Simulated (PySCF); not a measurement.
Gas-phase reaction: 3 SnCl4 + 4 SnF3 = 4 SnCl3 + 3 SnF4

Computed with PySCF and rigid-rotor harmonic-oscillator thermochemistry at 1 bar. † marks an energy on the PBE0/def2-TZVP geometry and frequencies. CCSD(T) freezes the core. Open shells (unrestricted): SnF3 (multiplicity 2), SnCl3 (multiplicity 2); the rest are closed-shell singlets. Sn: scalar-relativistic def2 core potential, no spin-orbit coupling. SnF3, SnCl3: computed as isolated molecules; such fragments, hydroxides, amides, oligomers or adducts are transient or little studied in the gas. CCSD(T) isn't extrapolated to the basis-set limit.

PBE0/def2-QZVP† gives ΔH°(298 K) = -4 kJ.

Q: What do M06-2X/def2-TZVP†, CCSD(T)/def2-SVP†, HF/def2-TZVP† give?

A: M06-2X/def2-TZVP†: -7 kJ; CCSD(T)/def2-SVP†: 1 kJ; HF/def2-TZVP†: -10 kJ. For scale, ΔH°(298 K) is -4 kJ at this level, 16 kJ at ωB97M-V/def2-TZVP†, and runs from -10 to 19 kJ over the 16 levels computed.
